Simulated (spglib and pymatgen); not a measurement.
Space group P4₂/mnm (No. 136); a = 4.641 Å, b = 4.641 Å, c = 8.558 Å, α = 90.00°, β = 90.00°, γ = 90.00°

```json
[
 {"atom": "Li", "site": "4e", "symmetry": "2.mm", "x": "0.0000", "y": "0.0000", "z": "0.3455"},
 {"atom": "Fe", "site": "2a", "symmetry": "m.mm", "x": "0.0000", "y": "0.0000", "z": "0.0000"},
 {"atom": "F", "site": "8j", "symmetry": "..m", "x": "0.3135", "y": "0.3135", "z": "0.3467"},
 {"atom": "F", "site": "4f", "symmetry": "m.2m", "x": "0.2941", "y": "0.2941", "z": "0.0000"}
]
```

Which reflections appear in the electron diffraction pattern down [011]?

one of each Friedel pair, out to 0.90 1/Å (kinematic intensities, thin crystal, no double diffraction; above 0.5 % of the strongest):

```csv
hkl,g (1/Å),d (Å),I (%)
0 1 -1,0.245,4.080,31
200,0.431,2.321,3.2
0 2 -2,0.490,2.040,6.0
2 1 -1,0.496,2.017,9.7
2 -1 1,0.496,2.017,9.7
2 2 -2,0.653,1.532,16
2 -2 2,0.653,1.532,16
0 3 -3,0.735,1.360,100
1 3 -3,0.766,1.305,9.5
1 -3 3,0.766,1.305,9.5
2 3 -3,0.852,1.173,0.7
2 -3 3,0.852,1.173,0.7
400,0.862,1.160,15
4 1 -1,0.896,1.116,2.8
4 -1 1,0.896,1.116,2.8
```

Structure: Materials Project mp-755193, relaxed with DFT. Analysis: spglib and pymatgen, 0.01 Å.
